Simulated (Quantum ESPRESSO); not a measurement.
```
CELL_PARAMETERS angstrom
      4.64538     0.00000     0.00000
      0.00000     4.64538     0.00000
      0.00000     0.00000    11.87757
ATOMIC_POSITIONS crystal
  Ba 0.00000 0.50000 0.81196
  Ba 0.50000 0.00000 0.18804
  H  0.17935 0.00000 0.62719
  H  0.50000 0.67935 0.62719
  H  0.82065 0.00000 0.62719
  H  0.50000 0.32065 0.62719
  H  0.67935 0.50000 0.37281
  H  0.00000 0.82065 0.37281
  H  0.32065 0.50000 0.37281
  H  0.00000 0.17935 0.37281
  H  0.50000 0.00000 0.48990
  H  0.00000 0.50000 0.51010
  Br 0.50000 0.00000 0.90530
  Br 0.00000 0.50000 0.09470
  O  0.00000 0.00000 0.67674
  O  0.50000 0.50000 0.67674
  O  0.50000 0.50000 0.32326
  O  0.00000 0.00000 0.32326
  O  0.50000 0.00000 0.57174
  O  0.00000 0.50000 0.42826
```
The cell comes from the Materials Project (a computed structure). It is BaH5BrO3 in P4/nmm; whether this form has been observed was not checked. Stability against distortions was not tested. Forces on the atoms reach 0.16 eV/Å at this level.

A lattice sum over point charges, one formal value an element (Ba +2, H +1, Br -1, O -2), with no Sternheimer factor, costs far less than a self-consistent run. Taken along the main axis of each site's self-consistent tensor, it gives:

```tsv
site	V along that axis, point charges (a.u.)
Ba (atoms 1, 2)	0.011
H1 (atoms 3, 4, 5, 6, 7, 8, …)	-0.620
H2 (atoms 11, 12)	-0.637
Br (atoms 13, 14)	-0.002
O2 (atoms 19, 20)	0.252
```

Q: How do the values of the PAW reconstruction of the field gradient on a scalar-relativistic PBE ground state (a modified build of Quantum ESPRESSO, JTH datasets) compare?

A: 
```json
[
 {"site": "Ba", "Vzz, PAW (a.u.)": "-0.047", "PAW over point charges": "-4.1"},
 {"site": "H1", "Vzz, PAW (a.u.)": "0.232", "PAW over point charges": "-0.4"},
 {"site": "H2", "Vzz, PAW (a.u.)": "0.452", "PAW over point charges": "-0.7"},
 {"site": "Br", "Vzz, PAW (a.u.)": "-0.349", "PAW over point charges": "–"},
 {"site": "O2", "Vzz, PAW (a.u.)": "1.306", "PAW over point charges": "5.2"}
]
```
Along that axis the sign differs on Ba, H1, H2.  Cores are frozen. Against all-electron runs on small test molecules, this scheme's |Vzz| missed by −3 to +1 % on H, −5 % on Br, −2 to +6 % on O. Ba had no test against all-electron runs. Spin–orbit coupling is left out, a limit on Ba. Where η passes 0.9 the sign of Vzz means little.
